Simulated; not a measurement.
Unnamed-code run on a (001) slab of TiAl (cut from a parent of space group no. 123; 4 atoms in the cell): self-consistent single point.

Method: PBE (plane waves, PAW; the unnamed code).

The change in words: atoms moved at random. Reference geometry:
```
CELL_PARAMETERS angstrom
      2.86106     0.00000     0.00000
      0.00000     2.86106     0.00000
      0.00000     0.00000    20.09960
ATOMIC_POSITIONS crystal
  Ti 0.50000 0.50000 0.34827
  Ti 0.50000 0.50000 0.55058
  Al 0.00000 0.00000 0.44942
  Al 0.00000 0.00000 0.65173
```

Reference input (self-consistent single point, DFT, PBE, plane waves, default PAW files): kpoints.mp_grid.grid = 8 8 1; hamiltonian.xc = pbe; hamiltonian.pseudopotentials = {kind: paw} (the program's default PAW files); scf.occupations.method = fermi_dirac; scf.occupations.width = 0.05 eV. This run's input differs from it in these lines:

Input for the unnamed code:
```diff
@@ -7,6 +7,6 @@
   atoms:
-    - { symbol: Ti, position: [0.500000, 0.500000, 0.348266] }
-    - { symbol: Ti, position: [0.500000, 0.500000, 0.550578] }
-    - { symbol: Al, position: [0.000000, 0.000000, 0.449422] }
-    - { symbol: Al, position: [0.000000, 0.000000, 0.651734] }
+    - { symbol: Ti, position: [0.502640, 0.503521, 0.349199] }
+    - { symbol: Ti, position: [0.485630, 0.502319, 0.549451] }
+    - { symbol: Al, position: [0.014017, -0.013765, 0.450517] }
+    - { symbol: Al, position: [-0.002287, 0.007924, 0.650833] }
 kpoints:
```

Log, with long lists cut:

```
SCF iter   1: F=—  HF=-6073.775498 eV  |F-HF|=—  |Δ(HF+E_count)|=         —  Δρ=9.84e-3  dr2=1.69e0  ethr=1.77e-3  ⟨swp⟩=7.3  Hψ=3518  notcnv=0
all-band conjugate gradients solve this SCF's bands
preconditioner: auto → LDOS
SCF iter   2: F=—  HF=-6073.751586 eV  |F-HF|=—  |Δ(HF+E_count)|=   2.39e-2  Δρ=4.08e-3  dr2=1.06e-1  ethr=1.77e-3  ⟨swp⟩=1.9  Hψ=965  notcnv=0
   [... lines left out ...]
SCF iter   6: F=—  HF=-6073.745999 eV  |F-HF|=—  |Δ(HF+E_count)|=   5.05e-5  Δρ=2.03e-5  dr2=4.78e-6  ethr=1.35e-7  ⟨swp⟩=2.1  Hψ=845  notcnv=0
SCF iter   7: F=—  HF=-6073.745999 eV  |F-HF|=—  |Δ(HF+E_count)|=   3.05e-7  Δρ=1.10e-5  dr2=8.91e-7  ethr=1.59e-8  ⟨swp⟩=1.6  Hψ=739  notcnv=0
SCF iter   8: F=—  HF=-6073.745999 eV  |F-HF|=—  |Δ(HF+E_count)|=   5.39e-8  Δρ=7.28e-6  dr2=4.49e-7  ethr=2.97e-9  ⟨swp⟩=2.2  Hψ=919  notcnv=0
SCF iter   9: F=-6073.745999 eV  HF=-6073.745999 eV  |F-HF|=7.69e-9  |Δ(HF+E_count)|=   1.45e-8  Δρ=1.35e-6  dr2=1.29e-8  ethr=3.33e-10  ⟨swp⟩=4.8  Hψ=3087  notcnv=0
SCF 1 converged in 9 iterations: F = -6073.745999 eV  dr2 = 1.29e-8
Free energy (F): -6073.745999 eV
Internal energy: -6073.696054 eV  (E = F + TS)
E sigma→0 (E₀):  -6073.721027 eV
Entropy (-TS):   -0.049945 eV (-12.486 meV/atom)
Fermi energy:    1.944462 eV
--- Forces (eV/Å), atoms counted from 1 ---
  atom   1  Ti     0.04778420    -0.09988425     0.49290047
  atom   2  Ti     0.27489061    -0.07390858     0.57988362
  atom   3  Al    -0.25456185     0.20793516    -0.62322108
  atom   4  Al    -0.06811491    -0.03414099    -0.44949443
--- Stress (GPa, compression-positive) ---
       -2.929458      -0.016863       0.170481
       -0.016863      -2.923873      -0.078892
        0.170481      -0.078892      -1.616911
  P = ⅓ Tr σ = -2.4901 GPa (-24.901 kbar)
  The stress holds the Pulay correction. Without it, at fixed plane waves, as pw.x and ABINIT print it: P = -2.5063 GPa
```

The run converged in 9 iterations. Against the reference run the free energy rises by 5.1 meV/atom and the largest force goes from 0.492 to 0.705 eV/Å.

The starting cell comes from a database of computed structures (which also holds hypothetical and non-ambient phases and stackings), without a prior relaxation at this level. The slab is cut from that crystal, and its faces are unrelaxed. Its lattice was rescaled in the plane by a random factor within 2.5 % of one. For this run, on top of that: atoms moved at random. Spin polarisation is off. The two faces of this cut differ, and no dipole correction was used.
